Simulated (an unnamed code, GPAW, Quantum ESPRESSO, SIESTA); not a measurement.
**MgC₂ (P1, 6 atoms in the cell) computed with different codes at matched settings**

Self-consistent single point.

```xyz
6
Lattice="3.9508 0.0000 0.0000 0.0000 3.9508 0.0000 0.0000 0.0000 4.9871" Properties=species:S:1:pos:R:3 pbc="T T T"
Mg     1.9999     1.9768     0.0232
Mg     0.1224     0.0043     2.5183
C      3.4531     3.4518    -0.0551
C      0.4134     0.4679     0.0221
C      2.3824     1.5871     2.4693
C      1.5057     2.3890     2.5029
```

Shared settings, as the unnamed code writes them: kpoints.mp_grid.grid = 6 6 5; scf.occupations.method = fermi_dirac; scf.occupations.width = 0.02 eV. Potentials and cutoffs stand in the table.

| code | model | pressure (GPa) | largest force (eV/Å) | gap on the mesh (eV) | cutoff |
|---|---|---|---|---|---|
| unnamed code | LDA (PW92), PAW files made with PBE | -4.22 | 6.314 | 2.331 | default |
| Quantum ESPRESSO | LDA (PZ), GBRV 1.5 ultrasoft (LDA) pseudopotentials | -3.79 | 6.695 | 2.334 | 40 Ry |
| GPAW | LDA (Perdew-Wang 92), GPAW PAW datasets LDA (gpaw-data 1.0.1) | – | 6.464 | 2.326 | 900 eV |
| SIESTA | LDA PW92, numerical atomic orbitals DZP, PseudoDojo LDA standard norm-conserving potentials (rewritten from UPF to PSML) | 2.05 | 10.066 | 2.457 | grid 400 Ry |

Size of the force on each atom (eV/Å): Sizes of forces hide their directions.

| code | Mg1 | Mg2 | C3 | C4 | C5 | C6 |
|---|---|---|---|---|---|---|
| unnamed code | 0.755 | 1.129 | 5.813 | 5.021 | 6.314 | 5.274 |
| Quantum ESPRESSO | 0.755 | 1.126 | 5.732 | 4.940 | 6.695 | 5.659 |
| GPAW | 0.755 | 1.130 | 5.767 | 4.974 | 6.464 | 5.422 |
| SIESTA | 0.797 | 1.205 | 4.248 | 3.405 | 10.066 | 8.947 |

A dash marks a value that a program does not give, or that is left out as unsure.

Gaps are read on the mesh.

The spread over the programs that give each value: pressure within 6.27 GPa; largest force within 3.752 eV/Å; gap on the mesh within 0.131 eV.

SIESTA uses small atom-centred bases, whose incompleteness enters pressures, forces and empty levels differently from a plane-wave cutoff. The unnamed code's pressure is given at a fixed set of plane waves, as the other plane-wave codes print theirs; with its correction for the finite basis it is -4.01 GPa (the shift of 0.21 GPa shows how far the cutoff is from converged). The pressure of GPAW is left out: its cutoff lies under the one at which its stress was checked. The same LDA comes in different parametrisations, which differ slightly. In the pressure, SIESTA (by 6.05) lies more than 1 GPa from the median of the plane-wave programs. In the gap, SIESTA (by 0.127) lies more than 0.12 eV from the median of the plane-wave programs.

The starting cell comes from a database of computed structures (which also holds hypothetical and non-ambient phases and stackings), without a prior relaxation at this level. Its atoms were displaced at random from the sites of space group no. 136.

Left out of this page: CP2K (unsound by tests on forces, stress, charge or solver warnings).

Keys are those of the unnamed code.
